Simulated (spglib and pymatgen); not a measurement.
# Nb3Tl2Cl9 in C2/m

Space group C2/m (No. 12); a = 10.3759 Å, b = 16.6543 Å, c = 9.6042 Å, α = γ = 90.00°, β = 115.68°

```
atom  site  symmetry       x       y       z
----  ----  --------  ------  ------  ------
Nb      4i         m  0.3848  0.0000  0.1322
Nb      8j         1  0.1340  0.4122  0.1418
Tl      8j         1  0.1083  0.1598  0.3273
Cl      4g         2  0.0000  0.2916  0.0000
Cl      8j         1  0.3052  0.3006  0.3245
Cl      8j         1  0.2937  0.3952  0.0121
Cl      4i         m  0.2403  0.0000  0.2949
Cl      4i         m  0.1807  0.0000  0.6652
Cl      8j         1  0.0228  0.3954  0.3213
```

Q: Decompose the zone-centre vibrations into irreducible representations and say which are IR or Raman active.

A: Point group 2/m, 28 atoms in the primitive cell, 84 modes. Γ = 22Ag + 20Bg + 19Au + 23Bu. Acoustic: Au + 2Bu. IR active: 18Au + 21Bu. Raman active: 22Ag + 20Bg. Silent: none. (Labels as in phonopy's character tables, standard setting.)

Coordinates from mp-1210200 of the Materials Project (computed, not measured). (spglib and pymatgen; tolerance 0.01 Å.)
